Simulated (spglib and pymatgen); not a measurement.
Space group Fm-3m (No. 225); a = b = c = 10.2472 Å, α = β = γ = 90.00°

```tsv
atom	site	symmetry	x	y	z
Rb	8c	-43m	0.2500	0.2500	0.2500
In	4a	m-3m	0.0000	0.0000	0.0000
Cu	4b	m-3m	0.5000	0.5000	0.5000
Cl	24e	4m.m	0.0000	0.0000	0.2526
```

Task: Compute the powder pattern for Cu Kα radiation (λ = 1.54184 Å).

Result: Simulated powder pattern, Cu Kα, λ = 1.54184 Å (kinematic, ideal powder, no thermal factors, no anomalous dispersion; the 30 strongest lines at most, above 1 %, up to 2θ = 90°):

```
2θ (°)  d (Å)  I/Imax (%)          hkl
------  -----  ----------  -----------
14.97   5.916         5.0        (111)
17.31   5.124          12        (200)
24.57   3.623         100        (220)
28.90   3.090         3.9        (311)
30.21   2.958          21        (222)
35.03   2.562          80        (400)
38.29   2.351         2.2        (331)
39.32   2.291         4.8        (420)
43.25   2.092          46        (422)
46.02   1.972         1.2  (511)+(333)
50.37   1.811          53        (440)
52.86   1.732         1.2        (531)
53.67   1.708         2.2  (442)+(600)
56.82   1.620          20        (620)
59.87   1.545         6.7        (622)
62.83   1.479          17        (444)
68.52   1.369          22        (642)
70.60   1.334         1.1  (731)+(553)
74.01   1.281         8.0        (800)
79.34   1.208          11  (822)+(660)
81.97   1.175         2.9        (662)
84.58   1.146          23        (840)
89.78   1.092         5.6        (664)
```

Structure: Materials Project mp-1113598, relaxed with DFT. By spglib and pymatgen, symprec 0.01 Å.
